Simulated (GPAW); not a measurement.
## A computed optical spectrum

Method: GPAW, LDA, RPA, without spin-orbit coupling, line width 0.1 eV (Lorentzian); metals get a typed carrier damping. The response is along the first axis of the cell.

| E (eV) | Im ε |
| --- | --- |
| 0.00 | 0.00 |
| 0.50 | 0.02 |
| 1.00 | 0.07 |
| 1.50 | 0.36 |
| 2.00 | 0.58 |
| 2.50 | 0.95 |
| 3.00 | 2.65 |
| 3.50 | 4.45 |
| 4.00 | 2.99 |
| 4.50 | 2.85 |
| 5.00 | 3.15 |
| 5.50 | 3.40 |
| 6.00 | 2.20 |
| 6.50 | 2.17 |
| 7.00 | 1.77 |
| 7.50 | 1.64 |
| 8.00 | 2.26 |
| 8.50 | 1.76 |
| 9.00 | 1.47 |
| 9.50 | 1.06 |
| 10.00 | 1.10 |
| 10.50 | 1.33 |
| 11.00 | 2.23 |
| 11.50 | 1.22 |
| 12.00 | 1.28 |

To which candidate does it belong?
A. PbI2 (P-3m1)
B. TlCl (Pm-3m)
C. CsPbCl3 (Pm-3m)

C. CsPbCl3 (Pm-3m): ε∞ = 4.26 along the first axis, strongest peak along the first axis at 3.45 eV. The others: PbI2 (P-3m1), ε∞ = 6.62 along the first axis, strongest peak along the first axis at 3.86 eV; TlCl (Pm-3m), ε∞ = 5.37 along the first axis, strongest peak along the first axis at 4.91 eV.

Measured cost of this study's runs, whether or not they are used above (GPAW, LDA), on shared hosts:

| run | formula | atoms | k-mesh | cutoff | local-field cutoff | hardware | wall time |
| --- | --- | --- | --- | --- | --- | --- | --- |
| SCF | CsPbCl3 | 5 | 4×4×4 | 400 eV | – | 1 thread of Arm Neoverse V2 | 11 s |
| states at fixed density | CsPbCl3 | 5 | 6×6×6 | 400 eV | – | 1 thread of Arm Neoverse V2 | 2.9 min |
| dielectric function | CsPbCl3 | 5 | 6×6×6 | 400 eV | 50 eV | 1 thread of Arm Neoverse V2 | 23 s |
| SCF | PbI2 | 3 | 6×6×4 | 500 eV | – | 1 thread of Arm Neoverse V2 | 14 s |
| states at fixed density | PbI2 | 3 | 12×12×6 | 500 eV | – | 1 thread of Arm Neoverse V2 | 12 min |
| dielectric function | PbI2 | 3 | 12×12×6 | 500 eV | 80 eV | 1 thread of Arm Neoverse V2 | 79 s |
| states at fixed density | PbI2 | 3 | 6×6×6 | 500 eV | – | 1 thread of Arm Neoverse V2 | 4.3 min |
| SCF | TlCl | 2 | 6×6×6 | 400 eV | – | 1 thread of Arm Neoverse V1 | 4.9 s |
| states at fixed density | TlCl | 2 | 10×10×10 | 400 eV | – | 1 thread of Arm Neoverse V1 | 65 s |
| dielectric function | TlCl | 2 | 10×10×10 | 400 eV | 50 eV | 1 thread of Arm Neoverse V1 | 8.3 s |

Each time is that of one step. Some steps read the files of earlier runs, which need not all be listed here.
